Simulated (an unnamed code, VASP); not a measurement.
# SiTe in two plane-wave programs

Wanted: the spread between two codes on one cell, functional and k mesh. The cell is generated by rule, not measured, and may not be a known phase. The cell is taken from a series of runs on this material, whose earlier steps may have relaxed, scaled, displaced or heated it; both programs get it as it stands.

Method: plane waves, with VASP 6.6.1 beside it; LDA, in the unnamed code.

The structure was built from a prototype and need not be the compound's stable phase.

## 1. The structure

Symmetry: P2_1, No. 4, monoclinic system. Conventional cell: a = 4.510 Å, b = 6.378 Å, c = 4.510 Å, α = 90.00°, β = 90.00°, γ = 90.00°. Si has 2 Te at 2.66 to 2.76 Å nearest. Te has 2 Si at 2.66 to 2.76 Å nearest. Farther neighbours and most contacts between anions are not listed.

## 2. The unnamed code: single point, LDA

Unnamed-code runs on norm-conserving files, of PseudoDojo where its log says so.

A single point takes one fixed geometry, so differences don't come from the geometry; what else differs is listed under the comparison.

input.yaml

```yaml
crystal:
  lattice:
    - [0.0, -3.1888223209, -3.1888223209]
    - [0.0, 3.1888223209, -3.1888223209]
    - [6.3776446417, 0.0, 0.0]
  atoms:
    - { symbol: Si, position: [0.4546210128, 0.436522379, 0.5] }
    - { symbol: Si, position: [0.0453789872, 0.063477621, 0.0] }
    - { symbol: Te, position: [-0.0773748532, 0.6082344916, 0.25] }
    - { symbol: Te, position: [0.5773748532, -0.1082344916, 0.75] }
kpoints:
  mp_grid: { grid: [8, 8, 6] }
hamiltonian:
  xc: lda
  pseudopotentials: { kind: nc }
scf:
  occupations: { method: methfessel_paxton, width: 0.15 }
output:
  forces: true
  stress: true
  eigenvalues: true
```

The run is started by

```bash
dft run input.yaml --threads 4 --pin off --max-ram 7168MiB --backend cpu --events-out ev --progress --plain --runs-dir out
```

The program printed:

```text
Engine: dft, aarch64-unknown-linux-gnu
Pseudopotentials: kind: nc
Pseudopotential: Si, nc, valence charge 4, recommended cutoff 435.38218 eV (normal), Si.nc.paw (PseudoDojo's, or run here from an input of PseudoDojo's: the run reads no file of this project's for it)
Pseudopotential: Te, nc, valence charge 16, recommended cutoff 1120 eV (normal), Te.nc.paw (PseudoDojo's, or run here from an input of PseudoDojo's: the run reads no file of this project's for it)
Functional definition: SPW92
  exchange = slater_x
  correlation = pw_c
Crystal: 4 atoms, lattice volume = 129.703 Å³
Basis set: ecut = 1120 eV, 11091 PW (Γ)
Bands: 24, of which v1, the nominal top of the filled ones, is band 20 counted from 1 (19 counted from 0)
Symmetry: 2 space group operations
Space group: P21 (ITA 4), of the structure as read, at distance tolerance 5.1e-5 Å
k-points: 136 of 384 (time reversal used)
Non-local potential: Si, projectors of the file, l = 0: 2, l = 1: 2, l = 2: 2
Non-local potential: Te, projectors of the file, l = 0: 3, l = 1: 2, l = 2: 2, l = 3: 2
Initial density: superposition of atomic densities (chi_scale 0.1, normalization cell, long waves kept (reshape's long-wave potential 0.00 eV rms))
Initial wavefunctions: pseudopotential atomic-orbital guess
Functional: x = slater, c = lda
SCF iter   1: F=—  HF=-5920.109400 eV  |F-HF|=—  |Δ(HF+E_count)|=         —  Δρ=1.48e-2  dr2=2.69e-1  ethr=3.10e-3  ⟨swp⟩=6.4  Hψ=15230  notcnv=0
preconditioner: auto → Kerker (q_TF=auto, 2.243 Å⁻¹)  [metal: Δε(μ)=0.025 eV  Ē_g=7.010 eV  σ=0.150 eV  W_gap=0.14  n_scr=28 (ndim 8)  ℏωp=14.6 eV  f_vac=0.000  D(μ)=1.35/eV (n_scr^D=2)]
SCF iter   2: F=—  HF=-5920.069769 eV  |F-HF|=—  |Δ(HF+E_count)|=   3.96e-2  S|Δr|=    0.00e0  Δρ=9.40e-3  dr2=1.16e-1  ethr=6.72e-4  ⟨swp⟩=1.5  Hψ=4499  notcnv=0
SCF iter   3: F=—  HF=-5920.038816 eV  |F-HF|=—  |Δ(HF+E_count)|=   3.10e-2  S|Δr|=    0.00e0  Δρ=1.28e-3  dr2=3.69e-3  ethr=2.91e-4  ⟨swp⟩=2.0  Hψ=4645  notcnv=0
SCF iter   4: F=—  HF=-5920.038793 eV  |F-HF|=—  |Δ(HF+E_count)|=   2.26e-5  S|Δr|=    0.00e0  Δρ=4.63e-4  dr2=6.35e-4  ethr=9.23e-6  ⟨swp⟩=2.2  Hψ=4761  notcnv=0
SCF iter   5: F=—  HF=-5920.038802 eV  |F-HF|=—  |Δ(HF+E_count)|=   8.69e-6  S|Δr|=    0.00e0  Δρ=1.82e-4  dr2=3.72e-5  ethr=1.59e-6  ⟨swp⟩=2.8  Hψ=5695  notcnv=0
SCF iter   6: F=—  HF=-5920.038548 eV  |F-HF|=—  |Δ(HF+E_count)|=   2.54e-4  S|Δr|=    0.00e0  Δρ=6.54e-5  dr2=4.16e-6  ethr=9.30e-8  ⟨swp⟩=2.3  Hψ=5931  notcnv=0
SCF iter   7: F=—  HF=-5920.038549 eV  |F-HF|=—  |Δ(HF+E_count)|=   7.21e-7  S|Δr|=    0.00e0  Δρ=1.35e-5  dr2=2.00e-7  ethr=1.04e-8  ⟨swp⟩=2.5  Hψ=5871  notcnv=0
SCF iter   8: F=-5920.038549 eV  HF=-5920.038549 eV  |F-HF|=3.31e-10  |Δ(HF+E_count)|=   6.03e-8  S|Δr|=    0.00e0  Δρ=4.18e-6  dr2=2.12e-8  ethr=2.50e-10  ⟨swp⟩=7.2  Hψ=16058  notcnv=0
SCF 1 converged in 8 iterations: F = -5920.038549 eV  dr2 = 2.12e-8
SCF converged after 8 iterations
Stability not checked: this state was not tested for a lower state beside it, because cold or Methfessel-Paxton smearing, or corrected tetrahedra, fill the levels in a way that the test cannot read (fill_not_monotonic; see scf.lower_state_search)
Free energy (F): -5920.038549 eV
Harris-Foulkes:  -5920.038549 eV  (|F-HF|=3.31e-10)
Internal energy: -5920.039717 eV  (E = F + TS)
E sigma→0 (E₀):  -5920.038841 eV
Entropy (-TS):   0.001168 eV (0.292 meV/atom)
Fermi energy:    5.977897 eV
--- Per-component energies (eV) ---
  E_band       = -605.891036
  E_kinetic    = 3163.306768
  E_local      = -4892.089257  (includes V_loc(G=0)·N_el)
  E_nonlocal   = -1534.333494
  E_hartree    = 1778.038625
  E_xc         = -1395.542166
  E_vxc        = -898.855900  (∫ρ·V_xc dr)
  E_ewald      = -3039.420194
  E_smearing   = 0.001168  (= −TS)
  E_closure    = -0.000000  (closes the sum)
  Σ components = -5920.038549   (vs F -5920.038549, Δ=0.00e0)
--- Forces (eV/Å), atoms counted from 1 ---
  atom   1  Si    -0.19086466     0.00770264    -0.03278363
  atom   2  Si    -0.19086466    -0.00770264     0.03278363
  atom   3  Te     0.19086105    -0.24771049     0.03206405
  atom   4  Te     0.19086105     0.24771049    -0.03206405
  max |Σ_I F_I| component: 7.22e-6 eV/Å
--- Stress (GPa, compression-positive) ---
       -0.838893       0.000000      -0.000000
        0.000000      -1.917275      -0.239245
       -0.000000      -0.239245      -3.794988
  P = ⅓ Tr σ = -2.1837 GPa (-21.837 kbar)
--- Band table (eV; the first three rows and the last of 136) ---
  k-point 0: bands = [... 16 lower, 3.4622, 4.0126, 4.4249, 4.7123, 5.7814, 6.8073, 6.8297, 7.7882]
  k-point 1: bands = [... 16 lower, 3.3827, 3.7628, 4.8199, 4.8248, 5.9228, 6.6064, 6.9081, 8.0776]
  k-point 2: bands = [... 16 lower, 3.1301, 3.3470, 5.1334, 5.3502, 5.9869, 6.2733, 7.5058, 8.5440]
  k-point 135: bands = [... 16 lower, 2.0566, 2.0566, 5.9830, 5.9830, 7.4993, 7.4993, 8.5478, 8.5478]
```

Run time: 34 s. Hardware: 4 threads of Arm Neoverse V1, shared host.

The column dr2 measures how far the density is from self-consistency, as an energy; F and HF (Harris–Foulkes) agree once it is small.

The run ends at a pressure of -2.18 GPa, with forces up to 0.31 eV/Å.

## 3. VASP: single point, LDA

The same cell, functional (in two slightly different forms), mesh and smearing now go to VASP, with its own data sets.

Lines of VASP's logs that name or quote its potential files are left out.

INCAR

```
SYSTEM = SiTe
PREC = Accurate
ENCUT = 500
EDIFF = 1E-06
NELM = 120
ISMEAR = 1
SIGMA = 0.15
LREAL = .FALSE.
ALGO = Normal
GGA = PW92
NBANDS = 16
LORBIT = 11
LWAVE = .FALSE.
LCHARG = .FALSE.
ISIF = 2
LASPH = .TRUE.
GGA_COMPAT = .FALSE.
```

POSCAR

```
SiTe
1.0
    0.0000000000     -3.1888223209     -3.1888223209
    0.0000000000      3.1888223209     -3.1888223209
    6.3776446417      0.0000000000      0.0000000000
Si Te
2 2
Direct
    0.4546210128      0.4365223790      0.5000000000
    0.0453789872      0.0634776210      0.0000000000
    0.9226251468      0.6082344916      0.2500000000
    0.5773748532      0.8917655084      0.7500000000
```

KPOINTS

```
Automatic mesh
0
Gamma
8 8 6
0 0 0
```

PAW data sets: Si and Te (LDA family, release 64).

The run is started by

```bash
mpirun -np 1 vasp_std
```

The program printed:

```text
[banner, memory and clock lines left out]
running    1 mpi-ranks, on    1 nodes
 distrk:  each k-point on    1 cores,    1 groups
 distr:  one band on    1 cores,    1 groups

 POSCAR found type information on POSCAR SiTe
 POSCAR found :  2 types and       4 ions
|                                                                             |
|               ----> ADVICE to this user running VASP <----                  |
|                                                                             |
|     You enforced a specific xc type in the INCAR file but a different       |
|     [... a line on the potential file left out ...]
|     I HOPE YOU KNOW WHAT YOU ARE DOING!                                     |
|                                                                             |

 LDA part: xc-table for (Slater(with rela. corr.)+PW92), standard interpolation
 POSCAR, INCAR and KPOINTS ok, starting setup
 FFT: planning ... GRIDC
 FFT: planning ... GRID_SOFT
 FFT: planning ... GRID
 WAVECAR not read
 entering main loop
       N       E                     dE             d eps       ncg     rms          rms(c)
DAV:   1     0.632170312522E+02    0.63217E+02   -0.70006E+03  4352   0.945E+02
DAV:   2    -0.124312714043E+02   -0.75648E+02   -0.73272E+02  5984   0.137E+02
DAV:   3    -0.171052167217E+02   -0.46739E+01   -0.46403E+01  5904   0.369E+01
DAV:   4    -0.172006101752E+02   -0.95393E-01   -0.95381E-01  6328   0.596E+00
DAV:   5    -0.172010820776E+02   -0.47190E-03   -0.47190E-03  5888   0.439E-01    0.958E+00
DAV:   6    -0.171407167753E+02    0.60365E-01   -0.54530E-02  4856   0.103E+00    0.596E+00
DAV:   7    -0.171174955318E+02    0.23221E-01   -0.54323E-02  5152   0.108E+00    0.254E-01
DAV:   8    -0.171170630912E+02    0.43244E-03   -0.35382E-03  4864   0.339E-01    0.157E-01
DAV:   9    -0.171170417474E+02    0.21344E-04   -0.32526E-04  5584   0.950E-02    0.620E-02
DAV:  10    -0.171170433201E+02   -0.15728E-05   -0.26124E-05  6264   0.278E-02    0.281E-02
DAV:  11    -0.171170455590E+02   -0.22389E-05   -0.48355E-06  5120   0.115E-02    0.727E-03
DAV:  12    -0.171170453169E+02    0.24210E-06   -0.10499E-06  2288   0.540E-03
   1 F= -.17117045E+02 E0= -.17117438E+02  d E =0.117845E-02
```

Parts of OUTCAR (step 3):

```text
ion  position               nearest neighbor table
   1  0.455  0.437  0.500-   4 2.66   3 2.76   4 2.98   3 2.98
   2  0.045  0.063  0.000-   3 2.66   4 2.76   3 2.98   4 2.98
   3  0.923  0.608  0.250-   2 2.66   1 2.76   2 2.98   1 2.98
   4  0.577  0.892  0.750-   1 2.66   2 2.76   1 2.98   2 2.98

  LATTYP: Found a simple tetragonal cell.
 ALAT       =     4.5096757742
 C/A-ratio  =     1.4142135624

 Subroutine GETGRP returns: Found  2 space group operations
 (whereof  1 operations were pure point group operations)

The static configuration has the point symmetry C_1 .
 The point group associated with its full space group is C_2 .

 Found    136 irreducible k-points:

   k-points           NKPTS =    136   k-points in BZ     NKDIM =    136   number of bands    NBANDS=     16

   dimension x,y,z NGX =    36 NGY =   36 NGZ =   48
   dimension x,y,z NGXF=    72 NGYF=   72 NGZF=   96

   ENCUT  =  500.0 eV  36.75 Ry    6.06 a.u.   8.22  8.22 11.63*2*pi/ulx,y,z

   NELECT =      20.0000    total number of electrons

 k-points in reciprocal lattice and weights: Automatic mesh
   0.00000000  0.00000000  0.00000000       0.003
   0.12500000  0.00000000  0.00000000       0.005
   0.00000000  0.12500000  0.00000000       0.005
   0.25000000  0.00000000  0.00000000       0.005
   0.00000000  0.25000000  0.00000000       0.005
   0.37500000  0.00000000  0.00000000       0.005
   0.00000000  0.37500000  0.00000000       0.005
   0.50000000  0.00000000  0.00000000       0.003
   0.00000000  0.50000000  0.00000000       0.003
[...]
-0.37500000  0.50000000  0.50000000       0.005
   0.50000000  0.50000000  0.50000000       0.003

 average (electrostatic) potential at core
       1 -87.4545       2 -87.4545       3 -91.0914       4 -91.0914

 E-fermi :   4.3611

 k-point     1 :       0.0000    0.0000    0.0000
  band No.  band energies     occupation
    ...
      7       1.8421      2.00000
      8       2.3941      2.00000
      9       2.8069      2.00000
     10       3.0926      2.00000
     11       4.1657      2.06924
     12       5.1798     -0.00000
     13       5.2036     -0.00000
     14       6.1612     -0.00000
     15       6.8989     -0.00000
     16       8.5663      0.00000

 k-point     2 :       0.1250    0.0000    0.0000
  band No.  band energies     occupation
    ...
      6       1.1111      2.00000
      7       1.8652      2.00000
      8       2.1878      2.00000
      9       2.9018      2.00000
     10       3.4257      2.00000
     11       4.4548      0.13830
     12       5.1821     -0.00000
     13       5.5969     -0.00000
     14       6.3381     -0.00000
     15       6.9928     -0.00000
    ...

 k-point     3 :       0.0000    0.1250    0.0000
  band No.  band energies     occupation
    ...
      6       1.0773      2.00000
      7       1.9774      2.00000
      8       2.3639      2.00000
      9       2.6202      2.00000
     10       3.5388      2.00000
     11       4.4933     -0.01611
     12       5.2681     -0.00000
     13       5.5131     -0.00000
     14       6.2196     -0.00000
     15       7.0532     -0.00000
    ...

  Total       -0.6004179     -1.4844583     -2.9868253      0.0000000     -0.2064013      0.0000000
  in kB       -7.4167438    -18.3369727    -36.8951638      0.0000000     -2.5496003      0.0000000
  external PRESSURE =     -20.8829601 kB  Pullay stress =       0.0000000 kB

  energy-cutoff  :      500.00
  volume of cell :      129.70
      direct lattice vectors                 reciprocal lattice vectors
     0.000000000 -3.188822321 -3.188822321     0.000000000 -0.156797698 -0.156797698
     0.000000000  3.188822321 -3.188822321     0.000000000  0.156797698 -0.156797698
     6.377644642  0.000000000  0.000000000     0.156797698  0.000000000  0.000000000

 POSITION                                       TOTAL-FORCE (eV/Angst)
 -----------------------------------------------------------------------------------
      3.18882     -0.05771     -2.84170        -0.194318      0.004973     -0.017452
      0.00000      0.05771     -0.34712        -0.194318     -0.004973      0.017452
      1.59441     -1.00254     -4.88164         0.194318     -0.246309      0.033772
      4.78323      1.00254     -4.68483         0.194318      0.246309     -0.033772
 -----------------------------------------------------------------------------------
    total drift:                               -0.000221     -0.000000     -0.000000

  FREE ENERGIE OF THE ION-ELECTRON SYSTEM (eV)
  ---------------------------------------------------
  free  energy   TOTEN  =       -17.1170453169 eV

  energy  without entropy=      -17.1182237688  energy(sigma->0) =      -17.11743813

 total charge
# of ion       s       p       d       tot
------------------------------------------
    1        0.964   0.574   0.000   1.538
    2        0.964   0.574   0.000   1.538
    3        1.406   1.924   0.042   3.371
    4        1.406   1.924   0.042   3.371
--------------------------------------------------
tot          4.739   4.996   0.084   9.818

[... 3 further parts left out ...]
```

The run ends at a pressure of -2.09 GPa, with forces up to 0.32 eV/Å.

## 4. Comparison

Known differences besides the potentials themselves: the data sets hold 40 valence electrons in the unnamed code (on norm-conserving files, of PseudoDojo where its log says so) and 20 in VASP; the cutoff is 1120 eV in the unnamed code and 500 eV in VASP; VASP's log shows a relativistic correction to its local exchange, the unnamed code's none. Total energies have different zeros and are not compared.

Compared:

```csv
quantity,unnamed code,VASP,difference
pressure (GPa),-2.18,-2.09,-0.10
```

Forces (eV/Å; atoms numbered as in POSCAR):

```
atom        unnamed x, y, z           VASP x, y, z
 Si1  -0.191, 0.008, -0.033  -0.194, 0.005, -0.017
 Si2  -0.191, -0.008, 0.033  -0.194, -0.005, 0.017
 Te3   0.191, -0.248, 0.032   0.194, -0.246, 0.034
 Te4   0.191, 0.248, -0.032   0.194, 0.246, -0.034
```

The forces differ by 6.7 meV/Å r.m.s., which is 4.4 % of the r.m.s. force of 0.151 eV/Å (both taken over all components).

## 5. Summary of results

```yaml
r_m_s_force_difference_single_point_lda: 6.7 meV/Å
```

The r.m.s. force difference is 6.7 meV/Å (single point, LDA), within the 12 meV/Å picked in this series as the mark of a large difference. The data sets hold unlike numbers of valence electrons (40 in the unnamed code and 20 in VASP), so part of the differences may come from the potentials. How closely two codes agree says nothing of how well the functional describes the real material.

[Lines on the potential files, build, host, timing and source positions are cut from VASP's logs without a mark.]

[Logs are printed without paths, hosts, clocks, repeated set-up lines and the standing remarks that a program may print on its own settings, such as how far it seeks lower states.]

[Hosts, paths, dates, database ids (printed as entryN), source tags and the programs' standing remarks are cut or masked in the printed files.]

[VASP runs that did not converge can be left out without a line of their own.]
